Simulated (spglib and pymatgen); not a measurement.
Space group Pnma (No. 62); a = 6.575 Å, b = 5.112 Å, c = 9.480 Å, α = β = γ = 90.00°

```json
[
 {"atom": "Tb", "site": "4c", "symmetry": ".m.", "x": "0.1908", "y": "0.7500", "z": "0.0740"},
 {"atom": "Tb", "site": "4c", "symmetry": ".m.", "x": "0.4736", "y": "0.2500", "z": "0.2086"},
 {"atom": "Al", "site": "4c", "symmetry": ".m.", "x": "0.2104", "y": "0.7500", "z": "0.3972"}
]
```

Task: Decompose the zone-centre vibrations into irreducible representations and say which are IR or Raman active.

Result: Point group mmm, 12 atoms in the primitive cell, 36 modes. Γ = 6Ag + 3B1g + 6B2g + 3B3g + 3Au + 6B1u + 3B2u + 6B3u. Acoustic: B1u + B2u + B3u. IR active: 5B1u + 2B2u + 5B3u. Raman active: 6Ag + 3B1g + 6B2g + 3B3g. Silent: 3Au. (Labels as in phonopy's character tables, standard setting.)

Task: Can this crystal be polar, piezoelectric or chiral, and how many independent tensor components has it?

Result: 
| Item | Value |
|---|---|
| Point group | mmm |
| Centre of inversion | yes |
| Chiral (Sohncke) group | no |
| Spontaneous polarisation | forbidden |
| Dielectric tensor | 3 independent; non-zero ε11, ε22, ε33 |
| Piezoelectric tensor | all zero |
| Elastic tensor | 9 independent; non-zero C11, C12, C13, C22, C23, C33, C44, C55, C66 |

(Cartesian frame: a along x, b in the xy plane; Voigt indices.)

Coordinates from mp-1103391 of the Materials Project (computed, not measured). Analysis: spglib and pymatgen, 0.01 Å.
